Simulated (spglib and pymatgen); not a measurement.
Space group P4/nbm, origin choice 1 (No. 125); a = 6.404 Å, b = 6.404 Å, c = 8.379 Å, α = 90.00°, β = 90.00°, γ = 90.00°

| atom | site | symmetry | x | y | z |
|---|---|---|---|---|---|
| K | 2b | 422 | 0.5000 | 0.5000 | 0.5000 |
| Ce | 2a | 422 | 0.0000 | 0.0000 | 0.0000 |
| Se | 8m | ..m | 0.3673 | 0.1327 | 0.2141 |

In the conventional cell, repeated periodically, the K atom at (0.5000, 0.5000, 0.5000) of the first cell is removed; no atom relaxes.

Question: Give the symmetry of the changed crystal and its independent sites.

Answer: Tetragonal, point group 422 (order 8, from 16), Pearson symbol tP11. Sites in one of the equivalent settings:

Space group P422 (No. 89); a = b = 6.4044 Å, c = 8.3788 Å, α = β = γ = 90.00°

```csv
atom,site,symmetry,x,y,z
K,1b,422,0.0000,0.0000,0.5000
Ce,1c,422,0.5000,0.5000,0.0000
Ce,1a,422,0.0000,0.0000,0.0000
Se,8p,1,0.3673,0.1327,0.2141
```

Coordinates from mp-22395 of the Materials Project (computed, not measured). Worked out with spglib and pymatgen to 0.01 Å.
